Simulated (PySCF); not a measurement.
Gas-phase reaction: 2 In(CH3)2NH2 + 2 CH3C(CH3)2CH3 ⇌ 2 In(CH3)3 + C2H4 + 2 (CH3)3N

Method: PySCF energies plus ideal-gas RRHO corrections (1 bar). † marks an energy on the PBE0/def2-TZVP geometry and frequencies. CCSD(T) freezes the core. All species are closed-shell singlets. In: scalar-relativistic def2 core potential, no spin-orbit coupling. In(CH3)2NH2: computed as isolated molecules; such fragments, hydroxides, amides, oligomers or adducts are transient or little studied in the gas. CCSD(T) isn't extrapolated to the basis-set limit.

LDA/def2-TZVP† gives ΔH°(298 K) = 389 kJ.

Problem. What do HF/def2-TZVP†, PBE0/def2-SVP†, CCSD(T)/def2-SVP† give?

Solution. HF/def2-TZVP†: 309 kJ; PBE0/def2-SVP†: 338 kJ; CCSD(T)/def2-SVP†: 362 kJ. For scale, ΔH°(298 K) is 389 kJ at this level, 361 kJ at ωB97M-V/def2-TZVP†, and runs from 286 to 394 kJ over the 15 levels computed.
